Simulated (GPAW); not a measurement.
# Convergence series on GeRh (P2_13, 8 atoms in the cell)

```
CELL_PARAMETERS angstrom
      4.90839     0.00000     0.00000
      0.00000     4.90839     0.00000
      0.00000     0.00000     4.90839
ATOMIC_POSITIONS crystal
  Ge 0.16628 0.33372 0.66628
  Ge 0.33372 0.66628 0.16628
  Ge 0.66628 0.16628 0.33372
  Ge 0.83372 0.83372 0.83372
  Rh 0.88221 0.61779 0.38221
  Rh 0.61779 0.38221 0.88221
  Rh 0.38221 0.88221 0.61779
  Rh 0.11779 0.11779 0.11779
```

Computed with PBEsol, GPAW PAW datasets PBEsol (made by gpaw-setup) (plane waves; GPAW 25.7.0).

The starting cell comes from a database of computed structures (which also holds hypothetical and non-ambient phases and stackings), without a prior relaxation at this level. Spin polarisation is off.

Held fixed: mode = pw; ecut = 550 eV; xc = PBEsol; kpts = 5 5 5; mesh shift (steps) = 0 0 0; occupations.name = methfessel-paxton; occupations.width = 0.272 eV; occupations.order = 1; nbands = -12; symmetry.symmorphic = false; symmetry.tolerance = 0.0005; maxiter = 150. Moved along with it: convergence.energy, convergence.eigenstates.

ΔF is the free energy per atom less that of the last row (1e-07 e/electron).

The series runs over convergence.density = 0.01 e/electron; 0.001 e/electron; 0.0001 e/electron; 1e-06 e/electron; 1e-07 e/electron.

### Question
From which setting on does the largest force stay within 0.005 eV/Å of the last one?

### Answer
From convergence.density = 0.0001 e/electron on; the one before it is off by 0.0089 eV/Å. The value it settles on is 0.069 eV/Å at this level of theory and with the other settings as held.

```json
[
 {"convergence.density": "0.01 e/electron", "ΔF (meV/atom)": "-0.45", "pressure (GPa)": "-4.68", "largest force (eV/Å)": "0.171", "iterations": "8", "rough core time (s)": "40"},
 {"convergence.density": "0.001 e/electron", "ΔF (meV/atom)": "0.00", "pressure (GPa)": "-1.83", "largest force (eV/Å)": "0.078", "iterations": "12", "rough core time (s)": "60"},
 {"convergence.density": "0.0001 e/electron", "ΔF (meV/atom)": "0.00", "pressure (GPa)": "-1.90", "largest force (eV/Å)": "0.072", "iterations": "18", "rough core time (s)": "80"},
 {"convergence.density": "1e-06 e/electron", "ΔF (meV/atom)": "0.00", "pressure (GPa)": "-1.92", "largest force (eV/Å)": "0.069", "iterations": "29", "rough core time (s)": "100"},
 {"convergence.density": "1e-07 e/electron", "ΔF (meV/atom)": "0.00", "pressure (GPa)": "-1.92", "largest force (eV/Å)": "0.069", "iterations": "35", "rough core time (s)": "200"}
]
```
